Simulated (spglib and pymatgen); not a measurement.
Space group R3, hexagonal axes (No. 146); a = 5.2863 Å, b = 5.2863 Å, c = 14.2400 Å, α = 90.00°, β = 90.00°, γ = 120.00°

```
atom  site  symmetry       x       y       z
----  ----  --------  ------  ------  ------
In      3a        3.  0.0000  0.0000  0.2057
Ni      3a        3.  0.0000  0.0000  0.9984
Ni      3a        3.  0.0000  0.0000  0.4932
Sb      3a        3.  0.0000  0.0000  0.6959
O       9b         1  0.3185  0.0105  0.0944
O       9b         1  0.0355  0.6516  0.2667
```

**Question.** List the spots of the zero-order Laue zone for the beam along [211].

**Answer.** one of each Friedel pair, out to 0.78 1/Å (kinematic intensities, thin crystal, no double diffraction; above 0.5 % of the strongest):

```csv
hkl,g (1/Å),d (Å),I (%)
1 -1 -1,0.229,4.358,0.7
0 1 -1,0.229,4.358,0.7
1 0 -2,0.260,3.851,43
1 -2 0,0.378,2.643,100
2 -1 -3,0.433,2.309,16
1 1 -3,0.433,2.309,23
2 -2 -2,0.459,2.179,11
0 2 -2,0.459,2.179,11
2 0 -4,0.519,1.925,84
2 -3 -1,0.582,1.718,1.4
1 -3 1,0.582,1.718,1.7
3 -2 -4,0.643,1.556,45
1 2 -4,0.643,1.556,58
2 1 -5,0.676,1.479,3.9
2 -4 0,0.757,1.322,29
3 0 -6,0.779,1.284,6.4
```

The structure is the DFT-relaxed one (GGA, GGA+U or r2SCAN) of Materials Project entry mp-1078367. Worked out with spglib and pymatgen to 0.01 Å.
